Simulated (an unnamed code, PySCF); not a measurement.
Gas-phase reaction in SMILES: CCCF -> [CH2]C + [CH2]F (the C-C bond at the site shown breaks; other sites are not compared here)
Each molecule is optimised on its own at B3LYP-D3(BJ)/def2-TZVP (unnamed code), one conformer each, not searched for the lowest.

Wanted: bond dissociation energy (enthalpy at 298 K, with B3LYP-D3(BJ) rigid-rotor harmonic-oscillator terms from PySCF), in kJ/mol. Cores are frozen in the correlated levels unless marked. Open shells are spin-unrestricted. No spin-orbit coupling. No relativistic terms. CBS(X,Y): correlation extrapolated as X^-3; Hartree-Fock from the larger set. [CCSD(T)-MP2]/basis is that difference in the basis named.

```tsv
level	program	bond dissociation energy (kJ/mol)
HF-D4/def2-TZVPD	PySCF + dftd4	279.0
PBE0/def2-QZVPP	unnamed code	361.6
B2PLYP-D3(BJ)/def2-TZVPD	unnamed code + dftd3	368.5
SCS-MP2/STO-3G	unnamed code	409.1
CCSD(T) with core electrons/cc-pwCVTZ	unnamed code	[?]
RI-MP2/CBS(cc-pVTZ,cc-pVQZ)+[CCSD(T)-MP2]/cc-pVTZ	unnamed code	[?]
```

Problem. Complete the blanks.

Solution. 
- CCSD(T) with core electrons/cc-pwCVTZ, bond dissociation energy (kJ/mol): 379.5
- RI-MP2/CBS(cc-pVTZ,cc-pVQZ)+[CCSD(T)-MP2]/cc-pVTZ, bond dissociation energy (kJ/mol): 387.1
